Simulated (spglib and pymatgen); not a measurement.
Dy₄Mg₃Co₂: monoclinic, a = 7.5635 Å, b = 3.5942 Å, c = 8.3411 Å, α = 90.00°, β = 109.33°, γ = 90.00°.

Q: Compute d for (-1 2 3) and (2 3 -1) and their interplanar angle.

A: d(-1 2 3) = 1.509 Å, d(2 3 -1) = 1.141 Å, angle between normals 44.0°; both lie in the zone [-11 5 -7].

Q: Compute d for (0 1 -1) and (-2 1 1) and their interplanar angle.

A: d(0 1 -1) = 3.269 Å, d(-2 1 1) = 2.595 Å, angle between normals 51.7°; both lie in the zone [111].

Q: Give the spacings of the planes (332) and (3 -1 1) and the angle between them.

A: d(332) = 0.996 Å, d(3 -1 1) = 1.809 Å, angle between normals 86.9°; both lie in the zone [5 3 -12].

Structure: Materials Project mp-1205839, relaxed with DFT. (spglib and pymatgen; tolerance 0.01 Å.)
